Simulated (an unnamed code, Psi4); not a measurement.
The unnamed-code input:
Input for the unnamed code:
```yaml
crystal:
  periodic: [false, false, false]
  atoms:
    - {symbol: Na, position_ang: [-0.00000000, -0.00000000, -0.20220570]}
    - {symbol: H, position_ang: [0.00000000, 0.00000000, 2.22426270]}
basis:
  gaussian:
    orbitals: def2-SVP
hamiltonian:
  xc: revpbe
total_charge: 1
magnetization: {spin_polarized: true, initial_magnetization: 1}
accuracy: high
```

### Question
Convert this to an input for Psi4.

### Answer
One answer among several that fit: 
```
memory 2 GB

molecule {
1 2
Na   -0.00000000   -0.00000000   -0.20220570
H     0.00000000    0.00000000    2.22426270
}

set {
  basis def2-svp
  reference uks
  scf_type pk
  puream true
  d_convergence 1e-8
  dft_radial_points 99
  dft_spherical_points 590
}

energy('revpbe')
print_variables()
```

Both were run: the unnamed code gave -162.488477 Eh and Psi4 -162.488477 Eh, 0.000 mEh apart.
